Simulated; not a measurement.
A thermal frame of Al (fcc), cell Al108, started from the crystal [in the run: it stayed crystalline; mean temperature 700 K (target 700 K); density 2.55 g/cm³, volume +6 % from the start crystal's; mean pressure -0.5 GPa against a target of 0], from MD with PBE at 700 K. Level of theory: PBE (plane waves, PAW).

```json
{
  "plane_wave_cutoff": "420 eV",
  "k-points": "one point, (1/4, 1/4, 1/4)",
  "Fermi-Dirac width": "0.086 eV",
  "spin": "not polarised; no spin-orbit coupling"
}
```

A check of the k-sampling: on the last frame of the same run a denser mesh moved the PBE forces by 0.044 eV/Å rms, the static pressure by 0.09 GPa and the free energy by -5 meV/atom.

```
CELL_PARAMETERS angstrom
     12.38296     0.00000     0.00000
      0.00000    12.38296     0.00000
      0.00000     0.00000    12.38296
ATOMIC_POSITIONS crystal
  Al 0.02358 0.01909 0.99746
  Al 0.02270 0.18042 0.16990
  Al 0.16626 0.01781 0.17146
  Al 0.16995 0.19112 0.01530
  Al 0.01685 0.00660 0.32475
  Al 0.00448 0.18580 0.50383
  Al 0.15004 0.01738 0.50024
  Al 0.16141 0.19092 0.35528
  Al 0.00824 0.00099 0.67897
  Al 0.99116 0.16655 0.83050
  Al 0.18632 0.01091 0.83660
  Al 0.15358 0.18522 0.65636
  Al 0.01707 0.35078 0.99791
  Al 0.98592 0.54446 0.15169
  Al 0.17340 0.35062 0.17315
  Al 0.14575 0.52647 0.98740
  Al 0.99966 0.37562 0.32450
  Al 0.02181 0.52285 0.48382
  Al 0.15488 0.34683 0.52104
  Al 0.17073 0.51571 0.32081
  Al 0.99913 0.34227 0.68408
  Al 0.99453 0.52562 0.81346
  Al 0.16028 0.32503 0.83753
  Al 0.16923 0.52654 0.67840
  Al 0.98431 0.70234 0.99030
  Al 0.98768 0.84786 0.17746
  Al 0.17955 0.67925 0.13556
  Al 0.16519 0.84874 0.00411
  Al 0.98782 0.68946 0.33158
  Al 0.00094 0.84002 0.50430
  Al 0.18270 0.67163 0.49249
  Al 0.17697 0.85934 0.33412
  Al 0.00874 0.68033 0.65386
  Al 0.01274 0.83005 0.82791
  Al 0.16339 0.68903 0.82527
  Al 0.18185 0.82949 0.64419
  Al 0.32224 0.01800 0.00045
  Al 0.35605 0.20197 0.17651
  Al 0.50448 0.01425 0.15888
  Al 0.50412 0.18073 0.99630
  Al 0.33936 0.01897 0.30588
  Al 0.32633 0.15361 0.48513
  Al 0.48926 0.01529 0.51520
  Al 0.51658 0.17420 0.32579
  Al 0.34324 0.01142 0.67803
  Al 0.33463 0.18942 0.84640
  Al 0.50604 0.00748 0.83932
  Al 0.50233 0.19880 0.67582
  Al 0.34179 0.34227 0.01229
  Al 0.33627 0.48935 0.17088
  Al 0.52820 0.33364 0.17664
  Al 0.49491 0.51362 0.00623
  Al 0.34939 0.35234 0.34152
  Al 0.33201 0.51368 0.50161
  Al 0.51281 0.34088 0.51362
  Al 0.53565 0.50306 0.32734
  Al 0.34070 0.33618 0.65624
  Al 0.31204 0.48734 0.83420
  Al 0.48473 0.37245 0.83113
  Al 0.52411 0.51090 0.65156
  Al 0.32137 0.66499 0.98373
  Al 0.33871 0.84548 0.16415
  Al 0.51796 0.68345 0.19139
  Al 0.48704 0.83538 0.00006
  Al 0.33313 0.68176 0.30282
  Al 0.35154 0.83569 0.49112
  Al 0.50650 0.68604 0.48506
  Al 0.51169 0.84747 0.36046
  Al 0.34956 0.69103 0.67025
  Al 0.34220 0.84980 0.83415
  Al 0.48601 0.66032 0.84796
  Al 0.52180 0.83959 0.66371
  Al 0.65039 0.99448 0.98417
  Al 0.67945 0.16282 0.17196
  Al 0.84571 0.02632 0.16718
  Al 0.84023 0.17669 0.99180
  Al 0.65936 0.01012 0.33300
  Al 0.68062 0.16150 0.49051
  Al 0.83761 0.99984 0.51278
  Al 0.85788 0.17817 0.34589
  Al 0.65309 0.02449 0.66339
  Al 0.65590 0.17438 0.82282
  Al 0.81340 0.01269 0.83025
  Al 0.84235 0.17140 0.66131
  Al 0.67256 0.33261 0.00718
  Al 0.66050 0.51809 0.15076
  Al 0.85333 0.35881 0.15534
  Al 0.84662 0.49062 0.00414
  Al 0.69609 0.32742 0.35891
  Al 0.68006 0.50624 0.50694
  Al 0.83454 0.32201 0.52150
  Al 0.82695 0.52676 0.33122
  Al 0.69006 0.34524 0.68052
  Al 0.65160 0.52152 0.87256
  Al 0.84936 0.34891 0.83353
  Al 0.83981 0.51327 0.65422
  Al 0.66080 0.68301 0.01175
  Al 0.67203 0.84342 0.17105
  Al 0.81049 0.68728 0.17384
  Al 0.81491 0.84410 0.00126
  Al 0.66778 0.68129 0.34446
  Al 0.67767 0.84482 0.50316
  Al 0.83381 0.66448 0.51535
  Al 0.81816 0.83904 0.33945
  Al 0.64768 0.68347 0.66010
  Al 0.66032 0.83155 0.82121
  Al 0.84203 0.68069 0.83068
  Al 0.83684 0.86964 0.68007
```

Q: Give the forces on atoms 6, 7, 25, 33, 61, 70, 88, 96, 97, 102 (eV/Å), the static pressure (no kinetic part).

A: 
```csv
atom,Fx Fy Fz
Al6,-0.393 -0.322 0.017
Al7,0.382 -0.504 0.330
Al25,0.271 -0.589 0.778
Al33,-0.184 0.034 0.115
Al61,0.312 0.111 0.121
Al70,-0.276 -0.317 -0.064
Al88,-0.681 1.266 -1.278
Al96,0.139 -0.435 0.717
Al97,-0.164 0.383 -0.376
Al102,0.099 0.125 0.424
```
* **static pressure (no kinetic part)**: -1.21 GPa
